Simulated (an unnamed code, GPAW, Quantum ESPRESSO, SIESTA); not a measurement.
## One structure in several programs: Mg6SiSn (P1, 8 atoms in the cell)

Self-consistent single point.

```yaml
crystal:
  lattice:
    - [5.15408, 0.00000, 0.00000]
    - [0.00000, 3.04183, 5.50555]
    - [0.00000, -3.04183, 5.50555]
  atoms:
    - { symbol: Mg, position: [0.99991, 0.82901, 0.35208] }
    - { symbol: Mg, position: [0.99323, 0.35212, 0.83565] }
    - { symbol: Mg, position: [0.99813, 0.33326, 0.33370] }
    - { symbol: Mg, position: [0.50129, 0.66755, 0.16393] }
    - { symbol: Mg, position: [0.50235, 0.16543, 0.66351] }
    - { symbol: Mg, position: [0.50159, 0.17156, 0.17050] }
    - { symbol: Si, position: [0.49761, 0.63849, 0.64291] }
    - { symbol: Sn, position: [0.00590, 0.84259, 0.83773] }
```

Shared settings, as the unnamed code writes them: kpoints.mp_grid.grid = 3 3 3; scf.occupations.method = gaussian; scf.occupations.width = 0.1 eV. Potentials and cutoffs stand in the table.

| code | model | pressure (GPa) | largest force (eV/Å) | cutoff |
|---|---|---|---|---|
| GPAW | LDA (Perdew-Wang 92), GPAW PAW datasets LDA (gpaw-data 1.0.1) | -2.72 | 0.191 | 850 eV |
| unnamed code | LDA (PW92), PAW files made with PBE | -2.73 | 0.192 | default |
| Quantum ESPRESSO | LDA (PZ), GBRV 1.5 ultrasoft (LDA) pseudopotentials | -2.76 | 0.193 | 40 Ry |
| SIESTA | LDA PW92, numerical atomic orbitals DZP, PseudoDojo LDA standard norm-conserving potentials (rewritten from UPF to PSML) | -0.85 | 0.350 | grid 400 Ry |

Size of the force on each atom (eV/Å): Sizes of forces hide their directions.

```json
[
 {"code": "GPAW", "Mg1": "0.191", "Mg2": "0.155", "Mg3": "0.098", "Mg4": "0.056", "Mg5": "0.052", "Mg6": "0.103", "Si7": "0.099", "Sn8": "0.083"},
 {"code": "unnamed code", "Mg1": "0.192", "Mg2": "0.157", "Mg3": "0.098", "Mg4": "0.049", "Mg5": "0.047", "Mg6": "0.105", "Si7": "0.085", "Sn8": "0.091"},
 {"code": "Quantum ESPRESSO", "Mg1": "0.193", "Mg2": "0.157", "Mg3": "0.098", "Mg4": "0.050", "Mg5": "0.047", "Mg6": "0.105", "Si7": "0.085", "Sn8": "0.092"},
 {"code": "SIESTA", "Mg1": "0.261", "Mg2": "0.274", "Mg3": "0.085", "Mg4": "0.068", "Mg5": "0.109", "Mg6": "0.199", "Si7": "0.350", "Sn8": "0.097"}
]
```

The spread over the programs that give each value: pressure within 1.91 GPa; largest force within 0.159 eV/Å.

SIESTA uses small atom-centred bases, whose incompleteness enters pressures, forces and empty levels differently from a plane-wave cutoff. The unnamed code's pressure is given at a fixed set of plane waves, as the other plane-wave codes print theirs. The same LDA comes in different parametrisations, which differ slightly. In the pressure, SIESTA (by 1.88) lies more than 1 GPa from the median of the plane-wave programs. In the force vectors, SIESTA (by 0.271) lies more than 0.08 eV/Å from the median of the plane-wave programs.

The shared mesh is coarse (it stands for a supercell whose shortest vector is 15 Å), so the values are not converged in it.

The starting cell comes from a database of computed structures (which also holds hypothetical and non-ambient phases and stackings), without a prior relaxation at this level. Its atoms were displaced at random from the sites of space group no. 38.

Left out of this page: CP2K (unsound by tests on forces, stress, charge or solver warnings).

Keys are those of the unnamed code.
